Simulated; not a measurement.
# Cd3PI2Br: complex band structure, part 2 of 2

Wanted: the relaxed cell of Cd3PI2Br, its band edges and its decay constants. It is built by putting Br for part of the I in the Cd3PI3 structure of space group Pm, with the volume rescaled by atomic radii. The parent structure comes from the Materials Project.

r2SCAN DFT, plane waves, PAW files (the session's first sound run).

So far, gap on path (eV): step 3 (the bulk crystal and its band edges) 1.82.

The structure was built from a prototype and need not be the compound's stable phase.

### 6. Band edges at another level, cutoff 420 eV (continued)

Levels at VBM (eV): -7.94, -7.92, -7.90, -7.80, -7.79, -7.74, -7.70, -7.68, -7.63, -7.60, -7.57, -7.54, -7.53, -7.50, -6.75, -4.24, -4.03, -3.01, -2.69, -1.91, -1.50, -1.33, -1.29, -1.14, -0.42, -0.08, 0.00, 1.17, 2.38, 2.87, 4.26, 4.62, 5.47, 5.69, 5.73, 6.00, 6.48, 7.37.

The searched edges give 1.17 eV, as on the mesh.

Between step 3 and this run (LDA and cutoff 420 eV) the value for the gap on path moves from 1.82 eV to 1.17 eV.

### 7. Complex bands at another level, cutoff 420 eV

This step: LDA DFT, plane waves, PAW files; complex bands by layer matching along the plane's normal.

The complex bands at that level, over its own gap, at (0, 0) and (0.5, 0).

input.yaml

```yaml
crystal:
  lattice:
    - [7.27402309, 0.0, 0.0]
    - [0.0, 4.461060907, 0.0]
    - [-0.167255312, 0.0, 7.737852503]
  atoms:
    - { symbol: Cd, position: [0.463829152, 0.0, 0.2964991886] }
    - { symbol: Cd, position: [0.5056163579, 0.5, 0.8858930295] }
    - { symbol: Cd, position: [0.0362283084, 0.5, 0.1362950943] }
    - { symbol: P, position: [0.3752568524, 0.5, 0.1784406838] }
    - { symbol: I, position: [0.8756366555, 0.0, 0.3312166057] }
    - { symbol: Br, position: [0.8649601713, 0.5, 0.8315869628] }
    - { symbol: I, position: [0.3704755025, 0.0, 0.6734034253] }
kpoints:
  mp_grid: { grid: [4, 6, 4] }
scf:
  occupations: { method: fixed }
hamiltonian:
  xc: lda
output:
  eigenvalues: true
  transmission:
    leads: [[0, 0]]
    kpoints: [[0.0, 0.0], [0.5, 0.0]]
    e_range: [-1.0, 2.17]
    de: 0.08
```

Command:

```
$ dft run input.yaml --threads 2 --pin off --max-ram 4096MiB --backend cpu --events-out ev --progress --plain --runs-dir out
```

It took 90 s on 2 threads of Arm Neoverse V2, shared host; peak memory 1 GiB; 2.6 min of CPU time.

This step gave:

| Property | Result |
| --- | --- |
| level to which the leads are filled | 0.5859 eV from the Fermi level |
| decay constant at the filling level, zone centre | 0.1047 Å⁻¹ |
| decay constant at the filling level, slowest listed point | 0.1047 Å⁻¹ |

K parallel (0, 0); values up to 1.5 1/Å, a degenerate pair printed once or twice; energies at which all values exceed this have no row. Table of Im kz of the slowest decaying states by energy, zero at the highest filled level on the SCF mesh:

| energy (eV) | decay 1 (Å⁻¹) | decay 2 (Å⁻¹) | decay 3 (Å⁻¹) | decay 4 (Å⁻¹) |
| --- | --- | --- | --- | --- |
| -1.00 | 0.176 | 0.209 | 0.241 | 0.318 |
| -0.76 | 0.223 | 0.269 | 0.311 | 0.417 |
| -0.52 | 0.247 | 0.251 | 0.297 | 0.480 |
| -0.36 | 0.172 | 0.244 | 0.255 | 0.513 |
| -0.12 | 0.293 | 0.551 | 0.567 | 0.901 |
| -0.04 | 0.0401 | 0.295 | 0.562 | 0.782 |
| 0.12 | 0.0786 | 0.218 | 0.299 | 0.581 |
| 0.36 | 0.100 | 0.302 | 0.329 | 0.604 |
| 0.60 | 0.105 | 0.301 | 0.386 | 0.622 |
| 0.76 | 0.0991 | 0.298 | 0.411 | 0.631 |
| 1.00 | 0.0735 | 0.289 | 0.439 | 0.642 |
| 1.24 | 0.275 | 0.458 | 0.650 | 0.743 |
| 1.48 | 0.256 | 0.470 | 0.655 | 0.723 |
| 1.64 | 0.239 | 0.476 | 0.656 | 0.698 |
| 1.88 | 0.206 | 0.482 | 0.640 | 0.657 |
| 2.12 | 0.156 | 0.484 | 0.578 | 0.656 |

K parallel (0, 0). Re kz of states that move upwards against energy, zero at the highest filled level on the SCF mesh:

| energy (eV) | channel 1 (Å⁻¹) | channel 2 (Å⁻¹) |
| --- | --- | --- |
| -1.00 | -0.226 | - |
| -0.92 | -0.208 | - |
| -0.84 | -0.190 | - |
| -0.76 | -0.173 | - |
| -0.68 | -0.154 | - |
| -0.60 | -0.135 | - |
| -0.52 | -0.110 | - |
| -0.44 | -0.0641 | - |
| -0.36 | -0.208 | - |
| -0.28 | -0.111 | - |
| -0.12 | -0.305 | -0.0385 |
| -0.04 | -0.147 | - |
| 0.04 | - | - |
| 0.12 | - | - |
| 0.20 | - | - |
| 0.28 | - | - |
| 0.36 | - | - |
| 0.44 | - | - |
| 0.52 | - | - |
| 0.60 | - | - |
| 0.68 | - | - |
| 0.76 | - | - |
| 0.84 | - | - |
| 0.92 | - | - |
| 1.00 | - | - |
| 1.08 | - | - |
| 1.16 | - | - |
| 1.24 | 0.0524 | - |
| 1.40 | 0.103 | - |
| 1.48 | 0.125 | - |
| 1.56 | 0.145 | - |
| 1.64 | 0.166 | - |
| 1.72 | 0.187 | - |
| 1.80 | 0.209 | - |
| 1.88 | 0.232 | - |
| 1.96 | 0.257 | - |
| 2.04 | 0.285 | - |
| 2.12 | 0.320 | - |

K parallel (0.5, 0); values up to 1.5 1/Å, a degenerate pair printed once or twice; energies at which all values exceed this have no row. Table of Im kz of the slowest decaying states by energy, zero at the highest filled level on the SCF mesh:

| energy (eV) | decay 1 (Å⁻¹) | decay 2 (Å⁻¹) | decay 3 (Å⁻¹) | decay 4 (Å⁻¹) |
| --- | --- | --- | --- | --- |
| -1.00 | 0.257 | 0.284 | 0.306 | 0.619 |
| -0.76 | 0.225 | 0.252 | 0.361 | 0.422 |
| -0.52 | 0.194 | 0.284 | 0.402 | 0.496 |
| -0.36 | 0.0509 | 0.306 | 0.423 | 0.531 |
| -0.12 | 0.0522 | 0.0971 | 0.328 | 0.446 |
| -0.04 | 0.0808 | 0.182 | 0.333 | 0.451 |
| 0.12 | 0.114 | 0.267 | 0.341 | 0.460 |
| 0.36 | 0.142 | 0.337 | 0.348 | 0.468 |
| 0.60 | 0.158 | 0.350 | 0.381 | 0.469 |
| 0.76 | 0.163 | 0.349 | 0.403 | 0.468 |
| 1.00 | 0.165 | 0.344 | 0.427 | 0.461 |
| 1.24 | 0.159 | 0.334 | 0.445 | 0.449 |
| 1.48 | 0.146 | 0.320 | 0.432 | 0.457 |
| 1.64 | 0.132 | 0.306 | 0.417 | 0.463 |
| 1.88 | 0.0952 | 0.278 | 0.390 | 0.468 |
| 2.12 | 0.235 | 0.354 | 0.470 | 0.581 |

At the listed wavevectors the last open channel is at -0.04 eV and the next at +1.24 eV on the grid. At +0.60 eV, the grid energy nearest the filling level (the middle of the gap on the SCF mesh), the slowest state at the listed wavevectors decays with κ = 0.105 Å⁻¹, its amplitude falling by e over 9.6 Å; the first such run, plane (001), gave 0.147 Å⁻¹.

### 8. Summary of results

* band gap: 1.82 eV
* least decay constant at mid-gap, normal to (001): 0.147 Å⁻¹
* least decay constant at mid-gap, normal to (100): 0.175 Å⁻¹
* least decay constant, LDA: 0.105 Å⁻¹

**Reading.** With r2SCAN, the slowest decay at the wavevectors tried is κ = 0.147 Å⁻¹, normal to (001). Through such a film the transmission near mid-gap falls as exp(−2κd), a factor of ten every 7.8 Å. The decay depends on direction: 1.2 times faster normal to (100). A free electron under a barrier of half the gap would need a mass of 0.091 mₑ to decay at this rate. With LDA the gap goes from 1.82 to 1.17 eV and the decay constant, over the first 2 listed wavevectors, from 0.147 to 0.105 Å⁻¹. The compound is made up by substitution; its stability against other phases and against distortions of the cell's symmetry was not tested. r2SCAN still narrows gaps, if less than LDA and GGA do, while spin-orbit coupling, left out here, narrows them in compounds of heavy elements, so the error in κ can go either way.

[Logs are printed without paths, hosts, clocks, repeated set-up lines and the standing remarks that a program may print on its own settings, such as how far it seeks lower states.]

[Hosts, paths, dates, database ids (printed as entryN), source tags and the programs' standing remarks are cut or masked in the printed files.]

[New means built here by substitution; the compound itself may be known and measured.]
